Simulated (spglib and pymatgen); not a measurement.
**ScSiPd in Pnma**

Space group Pnma (No. 62); a = 6.587 Å, b = 4.069 Å, c = 7.424 Å, α = 90.00°, β = 90.00°, γ = 90.00°

```json
[
 {"atom": "Sc", "site": "4c", "symmetry": ".m.", "x": "0.0092", "y": "0.2500", "z": "0.6935"},
 {"atom": "Si", "site": "4c", "symmetry": ".m.", "x": "0.2826", "y": "0.2500", "z": "0.3923"},
 {"atom": "Pd", "site": "4c", "symmetry": ".m.", "x": "0.1707", "y": "0.2500", "z": "0.0724"}
]
```

In the conventional cell, repeated periodically, the Si atom at (0.2826, 0.2500, 0.3923) of the first cell is removed; no atom relaxes.

Question: Give the symmetry of the changed crystal and its independent sites.

Answer: Monoclinic, point group m (order 2, from 8), Pearson symbol mP11. (No energy is implied.) Sites in one of the equivalent settings:

Space group Pm (No. 6); a = 6.5871 Å, b = 4.0686 Å, c = 7.4238 Å, α = 90.00°, β = 90.00°, γ = 90.00°

| atom | site | symmetry | x | y | z |
|---|---|---|---|---|---|
| Sc | 1a | m | 0.0092 | 0.0000 | 0.6935 |
| Sc | 1b | m | 0.9908 | 0.5000 | 0.3065 |
| Sc | 1b | m | 0.4908 | 0.5000 | 0.1935 |
| Sc | 1a | m | 0.5092 | 0.0000 | 0.8065 |
| Si | 1b | m | 0.7174 | 0.5000 | 0.6077 |
| Si | 1b | m | 0.2174 | 0.5000 | 0.8923 |
| Si | 1a | m | 0.7826 | 0.0000 | 0.1077 |
| Pd | 1a | m | 0.1707 | 0.0000 | 0.0724 |
| Pd | 1b | m | 0.8293 | 0.5000 | 0.9276 |
| Pd | 1b | m | 0.3293 | 0.5000 | 0.5724 |
| Pd | 1a | m | 0.6707 | 0.0000 | 0.4276 |

Structure: Materials Project mp-1102080, relaxed with DFT. (spglib and pymatgen; tolerance 0.01 Å.)
